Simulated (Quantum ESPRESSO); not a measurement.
Field gradients of K3AsF6 from PBE PAW (JTH datasets; density from pw.x of a modified build of Quantum ESPRESSO, gradients reconstructed from it by a script). The input of pw.x:

```
&CONTROL
  calculation = 'scf'
  prefix = 'x'
  pseudo_dir = './pseudo'
  outdir = './out'
  tprnfor = .true.
/
&SYSTEM
  ibrav = 0
  nat = 10
  ntyp = 3
  ecutwfc = 45
  ecutrho = 180
  occupations = 'fixed'
  nbnd = 46
/
&ELECTRONS
  conv_thr = 1e-11
/
ATOMIC_SPECIES
K 39.098 K.GGA_PBE-JTH.UPF
As 74.922 As.GGA_PBE-JTH.UPF
F 18.998 F.GGA_PBE-JTH.UPF
CELL_PARAMETERS angstrom
    0.000000000000     4.538021400000     4.675537200000
    4.538021400000     0.000000000000     4.675537200000
    4.538021400000     4.538021400000     0.000000000000
ATOMIC_POSITIONS crystal
K      0.250000000000     0.250000000000     0.250000000000
K      0.750000000000     0.750000000000     0.750000000000
K      0.500000000000     0.500000000000     0.500000000000
As     0.000000000000    -0.000000000000     0.000000000000
F      0.223685355600     0.223685355600     0.776314644400
F      0.776314644400     0.776314644400     0.223685355600
F      0.773864040300     0.226135959700     0.226135959700
F      0.226135959700     0.773864040300     0.773864040300
F      0.226135959700     0.773864040300     0.226135959700
F      0.773864040300     0.226135959700     0.773864040300
K_POINTS automatic
4 4 4 0 0 0
```
The cell was made here from a computed Materials Project entry: strained by +2 % along the cube axis and by -1 % across it, atoms relaxed (PBE without dispersion, pw.x of Quantum ESPRESSO, symmetry kept). The parent is K3AsF6 in Fm-3m; whether this form has been observed was not checked. Stability against distortions was not tested.

Vzz is the sum of three terms, each taken along its main axis: the smooth valence density, the ions (nucleus and frozen core) with the augmentation charges of all other spheres, and the all-electron minus smooth density in the atom's own sphere. The split hangs on the datasets.  Cores are frozen. Against all-electron runs on small test molecules, this scheme's |Vzz| missed by +10 % on K, −8 % on As, −6 to +4 % (−29 % in KF) on F.

| site | smooth valence density | ions and other spheres | own sphere | Vzz (a.u.) |
|---|---|---|---|---|
| K2 (atom 3) | 0.037 | -0.029 | ? | ? |
| As (atom 4) | 0.024 | -0.025 | ? | ? |
| F1 (atoms 5, 6) | -0.170 | 0.298 | ? | ? |
| F2 (atoms 7, 8, 9, 10) | -0.204 | 0.331 | ? | ? |

Q: Some entries are withheld; supply them.

A: 
- K2 (atom 3), own sphere: 0.111
- K2 (atom 3), Vzz (a.u.): 0.118
- As (atom 4), own sphere: 0.137
- As (atom 4), Vzz (a.u.): 0.136
- F1 (atoms 5, 6), own sphere: 0.552
- F1 (atoms 5, 6), Vzz (a.u.): 0.680
- F2 (atoms 7, 8, 9, 10), own sphere: 0.530
- F2 (atoms 7, 8, 9, 10), Vzz (a.u.): 0.657
